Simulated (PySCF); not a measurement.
Gas-phase reaction: 5 SiI2 + 2 ICl = 3 SiI4 + 2 SiCl

Energies from PySCF (xtb for GFN2), thermal terms from the rigid-rotor harmonic-oscillator model, ideal gas at 1 bar. † marks an energy on the PBE0/def2-TZVP geometry and frequencies; other levels use their own. MP2 and CCSD(T) freeze the core. Open shells (unrestricted): SiCl (multiplicity 2, electronic degeneracy 4); the rest are closed-shell singlets. GFN2 has no spin-polarisation term. Spin-orbit splitting is ignored; it lowers the true energy and changes the entropy of SiCl. B3LYP is the form with VWN-RPA correlation. I: scalar-relativistic def2 core potential, no spin-orbit coupling. MP2 isn't extrapolated to the basis-set limit; its ΔH°(298 K) is -643.5 kJ in def2-SVP and -689.9 kJ in def2-TZVPP. CCSD(T) isn't extrapolated to the basis-set limit. The harmonic model lacks anharmonicity and excited electronic states, which grow with temperature; levels with a mode under 35 cm⁻¹ are left out. Soft modes under 120 cm⁻¹ make the harmonic entropy rough for SiI2, SiI4.

| level | ΔE electronic, kJ | ΔH°(298 K), kJ | ΔS°(298 K), J/K | ΔG°(1800 K), kJ |
|---|---|---|---|---|
| B3LYP/def2-TZVP† | -453 | -440 | -381 | 194 |
| CCSD(T)/def2-SVP† | -552 | -539 | -381 | 95 |
| GFN2-xTB | -260 | -247 | -366 | 360 |
| HF/def2-TZVP† | -631 | -618 | -381 | 16 |
| MP2/def2-SVP† | -656 | -643 | -381 | -9 |
| PBE0/def2-SVP† | -567 | -554 | -381 | 80 |
| LDA/def2-TZVP† | -555 | -542 | -381 | 93 |
ΔH° is lowest at MP2/def2-SVP† and highest at GFN2-xTB. No reference value is set beside these.
